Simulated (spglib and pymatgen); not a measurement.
Space group P4₂/mnm (No. 136); a = 8.2379 Å, b = 8.2379 Å, c = 7.6507 Å, α = 90.00°, β = 90.00°, γ = 90.00°

| atom | site | symmetry | x | y | z |
|---|---|---|---|---|---|
| Tb | 4f | m.2m | 0.2969 | 0.2969 | 0.0000 |
| Tb | 4d | -4.. | 0.0000 | 0.5000 | 0.2500 |
| Tb | 4g | m.2m | 0.3487 | 0.3487 | 0.5000 |
| Al | 8j | ..m | 0.1172 | 0.1172 | 0.3077 |

Question: Describe the stacking of atomic layers parallel to (101) and the surface mesh of an ideal cut.

Answer: Surface mesh 8.238 Å × 11.243 Å, angle 90.0°, area 92.62 Å². The stacking repeats (up to a lateral shift) every 5.606 Å. Layers (atoms within 0.1 Å grouped), per mesh:

```csv
layer,height (Å),atoms,gap to next (Å)
1,0.00,Tb2,0.22
2,0.22,Al2,0.33
3,0.55,Tb2,0.26
4,0.82,Tb2,0.72
5,1.53,Al2,0.84
6,2.38,Al2,0.72
7,3.09,Tb2,0.26
8,3.36,Tb2,0.33
9,3.69,Al2,0.22
10,3.91,Tb2,1.70
```

Coordinates from mp-980938 of the Materials Project (computed, not measured). (spglib and pymatgen; tolerance 0.01 Å.)
